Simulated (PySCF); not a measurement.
Gas-phase reaction: 2 vinylsilane + 6 CH₃ ⇌ 2 (CH₃)₃SiH + C₄H₁₀ (n-butane)

Energies from PySCF (xtb for GFN2), thermal terms from the rigid-rotor harmonic-oscillator model, ideal gas at 1 bar. S°(298 K) at PBE0/def2-TZVP differs from the NASA 1993 table for C₄H₁₀ (n-butane) (-9 J/mol/K); whether the harmonic model or the table's entry is off was not settled. † marks an energy on the PBE0/def2-TZVP geometry and frequencies; other levels use their own. CCSD(T) freezes the core. 6-31G* has spherical d functions here. Open shells (unrestricted): CH₃ (multiplicity 2); the rest are closed-shell singlets. GFN2 has no spin-polarisation term. B3LYP is the form with VWN-RPA correlation. CCSD(T) isn't extrapolated to the basis-set limit. The harmonic model lacks anharmonicity and excited electronic states, which grow with temperature; levels with a mode under 35 cm⁻¹ are left out. Internal rotation in vinylsilane, (CH₃)₃SiH, C₄H₁₀ (n-butane) is treated as a harmonic vibration of one conformer, which makes the entropy rough.

ΔH° and ΔS° at 298 K: B3LYP/6-31G* -1427 kJ, -780 J/K; B3LYP/def2-TZVP† -1368 kJ, -777 J/K; BLYP/def2-TZVP† -1319 kJ, -777 J/K; CCSD(T)/def2-SVP† -1432 kJ, -777 J/K; GFN2-xTB -1729 kJ, -770 J/K; HF/6-31G* -1053 kJ, -800 J/K.

Question: With the heat capacities included, give log10 K (1 bar) at 500, 800, 1200, 1800, 2500 K from B3LYP/6-31G*, B3LYP/def2-TZVP†, BLYP/def2-TZVP†, CCSD(T)/def2-SVP†, GFN2-xTB, HF/6-31G*.

Answer: 
```csv
T (K),B3LYP/6-31G*,B3LYP/def2-TZVP†,BLYP/def2-TZVP†,CCSD(T)/def2-SVP†,GFN2-xTB,HF/6-31G*
500,108.0,102.1,96.9,108.7,140.0,67.9
800,51.8,48.2,45.0,52.3,71.8,26.1
1200,20.7,18.5,16.3,21.2,34.1,3.1
1800,0.4,-0.9,-2.4,0.9,9.3,-12.0
2500,-10.6,-11.4,-12.5,-10.1,-4.3,-20.0
```
